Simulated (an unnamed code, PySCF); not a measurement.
Dissociation curve of H2Se, SMILES [SeH2]. The Se1–H3 bond (Se1 also carries H; H3 carries nothing else) is pulled apart rigidly from the PBE0/def2-TZVP optimised geometry.

Levels: UKS-B3LYP/3-21G = unrestricted B3LYP/3-21G (PySCF); MRCISD+Q = FIC MRCISD+Q on CASSCF(8,6)/cc-pVTZ, cores with 3d frozen in the unnamed code.

Energies relative to the lowest point of each curve near equilibrium, in mEh:

```csv
R / Å,UKS-B3LYP/3-21G
1.26,26.7
1.39,4.0
1.41,2.5
1.62,4.1
1.99,41.4
2.63,104.8
2.92,115.4
3.28,121.2
3.58,123.3
3.97,124.5
4.47,125.0
5.17,125.1
```

Q: Predict the corresponding MRCISD+Q column.

A: 1.26: 25.0; 1.39: 2.8; 1.41: 1.5; 1.62: 7.2; 1.99: 50.1; 2.63: 109.1; 2.92: 121.1; 3.28: 128.0; 3.58: 130.4; 3.97: 131.6; 4.47: 132.1; 5.17: 132.2 (mEh).

The unrestricted determinant behind UKS-B3LYP/3-21G is spin-contaminated at 2.44 to 5.17 Å (<S²> up to 1.0, against 0.00 for a pure singlet).
